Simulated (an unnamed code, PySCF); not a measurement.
Gas-phase reaction (SMILES): C=CCB(OC)OC + Cl (HCl) -> COB(Cl)OC [chloro(dimethoxy)borane] + C=CC [prop-1-ene]; hydrogen chloride cleaves one B-C bond, a model of a ligand-exchange step.

Each molecule is optimised on its own at B3LYP-D3(BJ)/def2-TZVP (unnamed code), one conformer each, not searched for the lowest. Correlated levels leave the core frozen unless marked. No spin-orbit coupling. Non-relativistic. CBS(X,Y): correlation extrapolated as X^-3; Hartree-Fock from the larger set. The bracket is a focal-point correction in the basis named. Thermal terms are rigid-rotor harmonic-oscillator values from B3LYP-D3(BJ) frequencies (unnamed code or PySCF) at 298.15 K and 1 atm. 1 Eh = 627.5095 kcal/mol.

```
species      E, RI-MP2/CBS(aug-cc-pV(T+d)Z,aug-cc-pV(Q+d)Z)+[CCSD(T)-MP2]/aug-cc-pV(T+d)Z (unnamed code) (Eh)  E, wB97X-V/def2-TZVPD (unnamed code) (Eh)  H - E (Eh)
-----------  ------------------------------------------------------------------------------------------  -----------------------------------  ----------
C=CCB(OC)OC                                                                                  -372.09070                           -372.54986     0.17200
Cl (HCl)                                                                                     -460.37874                           -460.74931     0.01000
COB(Cl)OC                                                                                    -714.75677                           -715.42098     0.09987
C=CC                                                                                         -117.74462                           -117.91071     0.08449
```

**Question.** Work out ΔE and ΔH at 298.15 K at the first level, then ΔH at the second.

**Answer.** 
1. ΔE = [(-714.75677) + (-117.74462)] - [(-372.09070) + (-460.37874)] = -0.03195 Eh = -20.0 kcal/mol at RI-MP2/CBS(aug-cc-pV(T+d)Z,aug-cc-pV(Q+d)Z)+[CCSD(T)-MP2]/aug-cc-pV(T+d)Z.
2. The terms H - E add up to 0.00236 Eh, so ΔH = (-0.03195 + (0.00236))×627.5095 = -18.6 kcal/mol.
3. At wB97X-V/def2-TZVPD the same steps give ΔE = -20.4 and ΔH = -18.9 kcal/mol, a shift of -0.3 from the first level.
4. These values are not checked against measurement here, since the tables used lack a sound gas-phase enthalpy of formation for at least one species.
